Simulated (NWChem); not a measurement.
```csv
,SMILES,formula,geometry optimised at
A,C(C(C#C)(F)F)#C,C5H2F2,PBE0/def2-SVP
B,[F][AlH][AsH2],AlAsH3F,PBE0/def2-SVP
C,S[SiH](S)S,SiH4S3,PBE-D3(BJ)/def2-SVP
D,C1C(C#C)C1,C5H6,PBE0/def2-SVP
```

Question: Rank by dipole moment, lowest first, as NWChem gives it at B3PW91/6-31G*. Flexible species stand in one conformer each, which need not be the lowest.

Answer: D (0.87 D), B (1.28 D), A (2.28 D), C (2.58 D)
